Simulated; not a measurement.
DFT, PBE, plane waves, the program's default PAW files: InP, atoms displaced (from the phase in space group 225, mp-20457), 2 atoms. Basis and mesh were picked for this test and aren't claimed converged.

```json
{
  "cell": "3.92, 3.92, 3.92 Å; 60, 60, 60°",
  "distance_to_the_nearest_atom": "2.73 to 2.73 Å",
  "task": "single point",
  "k mesh": "6×6×6",
  "hamiltonian.xc": "pbe",
  "kind_of_files": "paw",
  "scf.occupations.method": "fermi_dirac",
  "scf.occupations.width": "0.05 eV",
  "output.forces": "true",
  "binding of workers (--pin)": "off",
  "k-point pools (--kpoint-pools)": "1",
  "memory maximum (--max-ram)": "8GiB",
  "accuracy": "medium (default)",
  "basis.precision": "auto (default)",
  "basis.xc_grid": "2 (default)",
  "scf.mixing.algorithm": "auto (default)",
  "scf.mixing.preconditioner": "auto (default)",
  "scf.convergence.dr2_threshold": "1e-07 (default)",
  "scf.lower_state_search": "light (default)",
  "k-points after symmetry": "112",
  "bands_at_the_start": "13",
  "electrons": "18",
  "plane waves at Γ": "869",
  "cutoff (eV)": "420",
  "FFT grid": "27×27×27",
  "symmetry_operations": "1"
}
```

One run each.

All on 4 threads. Base settings, kept where nothing else is said: scf.eigensolver.kind = auto (default), scf.eigensolver.mixed_precision = false (default), scf.eigensolver.cushion = auto (default), scf.eigensolver.full_accuracy = false (default), scf.algorithm = auto (default) (scf.eigensolver.max_subspace_factor, scf.eigensolver.real_solve not set). The settings tried:
- scf.eigensolver.kind = davidson, scf.eigensolver.cushion = true
- scf.eigensolver.mixed_precision = true
- scf.eigensolver.kind = davidson, scf.eigensolver.mixed_precision = true
- scf.eigensolver.full_accuracy = true
- scf.algorithm = density_mixing
- scf.algorithm = direct_min
- scf.eigensolver.kind = davidson, scf.eigensolver.max_subspace_factor = 6
- scf.eigensolver.kind = davidson, scf.eigensolver.max_subspace_factor = 2
- scf.eigensolver.real_solve = false
- the base settings
- scf.eigensolver.kind = davidson

### Question
Name the extremes by applications of H to a band: fewest, most, and any that don't converge.

### Answer
Fewest applications of H to a band, with those close behind: scf.eigensolver.real_solve = false (27073); the base settings (27189); scf.algorithm = density_mixing (27189). Most among those that reach the base run's result: scf.algorithm = direct_min (64257). All converged.

```tsv
setting	applications of H to a band	SCF iterations (all cycles of the run, searches included)	end
scf.eigensolver.real_solve = false	27073	6	converged
the base settings	27189	6	converged
scf.algorithm = density_mixing	27189	6	converged
scf.eigensolver.kind = davidson, scf.eigensolver.max_subspace_factor = 6	30732	6	converged
scf.eigensolver.kind = davidson	31090	6	converged
scf.eigensolver.kind = davidson, scf.eigensolver.mixed_precision = true	33702	6	converged
scf.eigensolver.mixed_precision = true	33702	6	converged
scf.eigensolver.kind = davidson, scf.eigensolver.cushion = true	33953	6	converged
scf.eigensolver.kind = davidson, scf.eigensolver.max_subspace_factor = 2	36606	6	converged
scf.eigensolver.full_accuracy = true	50658	6	converged
scf.algorithm = direct_min	64257	5	converged
```

An iteration's cost differs between solvers, so these counts don't give the time.

Keys are those of the program.
